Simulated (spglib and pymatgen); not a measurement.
**La3Pm: one structure**

```cif
data_La6Pm2
_chemical_formula_sum 'La6 Pm2'
_space_group_name_H-M_alt 'I4/mmm'
_space_group_IT_number 139
_space_group_name_Hall '-I 4 2'
_cell_length_a 5.28095
_cell_length_b 5.28095
_cell_length_c 10.51025
_cell_angle_alpha 90.000
_cell_angle_beta 90.000
_cell_angle_gamma 90.000
loop_
_atom_site_label
_atom_site_type_symbol
_atom_site_symmetry_multiplicity
_atom_site_Wyckoff_symbol
_atom_site_fract_x
_atom_site_fract_y
_atom_site_fract_z
_atom_site_occupancy
La1 La 2 b 0.00000 0.00000 0.50000 1
La2 La 4 d 0.00000 0.50000 0.25000 1
Pm1 Pm 2 a 0.00000 0.00000 0.00000 1
```

Q: List the strongest reflections for Cu Kα radiation (λ = 1.54184 Å).

A: Simulated powder pattern, Cu Kα, λ = 1.54184 Å (kinematic, ideal powder, no thermal factors, no anomalous dispersion; the 30 strongest lines at most, above 1 %, up to 2θ = 90°):

```json
[
 {"2θ (°)": "29.34", "I/Imax (%)": "100", "hkl": "(112)"},
 {"2θ (°)": "33.95", "I/Imax (%)": "34", "hkl": "(200)"},
 {"2θ (°)": "34.12", "I/Imax (%)": "17", "hkl": "(004)"},
 {"2θ (°)": "48.77", "I/Imax (%)": "12", "hkl": "(220)"},
 {"2θ (°)": "48.90", "I/Imax (%)": "24", "hkl": "(204)"},
 {"2θ (°)": "57.94", "I/Imax (%)": "29", "hkl": "(312)"},
 {"2θ (°)": "58.17", "I/Imax (%)": "14", "hkl": "(116)"},
 {"2θ (°)": "60.87", "I/Imax (%)": "12", "hkl": "(224)"},
 {"2θ (°)": "71.45", "I/Imax (%)": "3.9", "hkl": "(400)"},
 {"2θ (°)": "71.86", "I/Imax (%)": "1.9", "hkl": "(008)"},
 {"2θ (°)": "79.06", "I/Imax (%)": "5.9", "hkl": "(332)"},
 {"2θ (°)": "79.26", "I/Imax (%)": "12", "hkl": "(316)"},
 {"2θ (°)": "81.51", "I/Imax (%)": "5.5", "hkl": "(420)"},
 {"2θ (°)": "81.61", "I/Imax (%)": "5.5", "hkl": "(404)"},
 {"2θ (°)": "81.90", "I/Imax (%)": "5.4", "hkl": "(208)"}
]
```

The structure is the DFT-relaxed one (GGA, GGA+U or r2SCAN) of Materials Project entry mp-1185112. Worked out with spglib and pymatgen to 0.01 Å.
